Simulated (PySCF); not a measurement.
Gas-phase reaction: B(OH)₃ + 6 B ⇌ BH₃ + 3 B₂O

Method: PySCF energies (xtb for GFN2) plus ideal-gas RRHO corrections (1 bar). † marks an energy on the PBE0/def2-TZVP geometry and frequencies; other levels use their own. MP2 and CCSD(T) freeze the core. Open shells (unrestricted): B (multiplicity 2); the rest are closed-shell singlets. GFN2 has no spin-polarisation term. Spin-orbit splitting is ignored; it lowers the true energy and changes the entropy of B. MP2 isn't extrapolated to the basis-set limit. CCSD(T) isn't extrapolated to the basis-set limit. Strong static correlation: B₂O.

```
level                ΔH°(298 K), kJ
-------------------  --------------
BLYP/def2-TZVP†               -1814
CCSD(T)/def2-SVP†             -1761
CCSD(T)/def2-TZVPP†           -1733
GFN2-xTB                      -3068
MP2/def2-TZVPP†               -1774
PBE/def2-SVP                      ?
PBE/def2-TZVP†                    ?
PBE0/def2-SVP†                -1816
r2SCAN/def2-TZVP†             -1779
ωB97M-V/def2-TZVP†                ?
ωB97X-V/def2-TZVP†                ?
```

Q: Fill in the missing entries.

A: 
- PBE/def2-SVP, ΔH°(298 K), kJ: -1861
- PBE/def2-TZVP†, ΔH°(298 K), kJ: -1825
- ωB97M-V/def2-TZVP†, ΔH°(298 K), kJ: -1878
- ωB97X-V/def2-TZVP†, ΔH°(298 K), kJ: -1805
